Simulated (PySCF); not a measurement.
A family of related molecules: H2E=E'H2. Isolated molecules, 0 K electronic values unless said otherwise. One relaxed conformer stands for each flexible species; it need not be the lowest. Strings in code marks are SMILES.

The S1–T1 gap (TDA) from two functionals at the same geometries (CAM-B3LYP-D3(BJ)/def2-TZVP), both in PySCF: PBE-D3(BJ)/def2-TZVP and CAM-B3LYP-D3(BJ)/def2-TZVP. Excitations are Tamm–Dancoff values on a coarser integration grid. The basis has no diffuse functions, so Rydberg states are missing or too high.

```json
[
 {"species": "`C=[SiH2]`", "CAM-B3LYP-D3(BJ)/def2-TZVP (eV)": "2.91"},
 {"species": "`[SiH2]=[SiH2]`", "CAM-B3LYP-D3(BJ)/def2-TZVP (eV)": "2.45"},
 {"species": "`NB`", "CAM-B3LYP-D3(BJ)/def2-TZVP (eV)": "1.11"},
 {"species": "`C=[NH2+]`", "CAM-B3LYP-D3(BJ)/def2-TZVP (eV)": "2.21"},
 {"species": "`[CH2]=[SnH2]`", "CAM-B3LYP-D3(BJ)/def2-TZVP (eV)": "2.85"}
]
```

### Question
What does PBE-D3(BJ)/def2-TZVP give for each?

### Answer

- `C=[SiH2]`: 2.94
- `[SiH2]=[SiH2]`: 2.45
- `NB`: 1.17
- `C=[NH2+]`: 1.88
- `[CH2]=[SnH2]`: 2.41
Over these rows, drawn at random from the members with no instability flagged (it was tested for open shells, ions and some series alone), PBE minus CAM-B3LYP-D3(BJ): mean -0.14 eV, from -0.44 eV to +0.06 eV.
